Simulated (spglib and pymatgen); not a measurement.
Space group Imma (No. 74); a = 4.5492 Å, b = 7.3430 Å, c = 7.4307 Å, α = β = γ = 90.00°

```
atom  site  symmetry       x       y       z
----  ----  --------  ------  ------  ------
Ca      4e       mm2  0.0000  0.2500  0.5527
Zn      8h       m..  0.0000  0.0642  0.1635
```

Task: Expand the sites to the full conventional cell.

Result: 12 atoms, in fractional coordinates:

```csv
atom,x,y,z
Ca,0.0000,0.2500,0.5527
Ca,0.0000,0.7500,0.4473
Ca,0.5000,0.2500,0.9473
Ca,0.5000,0.7500,0.0527
Zn,0.0000,0.0642,0.1635
Zn,0.0000,0.4358,0.1635
Zn,0.0000,0.5642,0.8365
Zn,0.0000,0.9358,0.8365
Zn,0.5000,0.0642,0.3365
Zn,0.5000,0.4358,0.3365
Zn,0.5000,0.5642,0.6635
Zn,0.5000,0.9358,0.6635
```

Coordinates from mp-1725 of the Materials Project (computed, not measured). By spglib and pymatgen, symprec 0.01 Å.
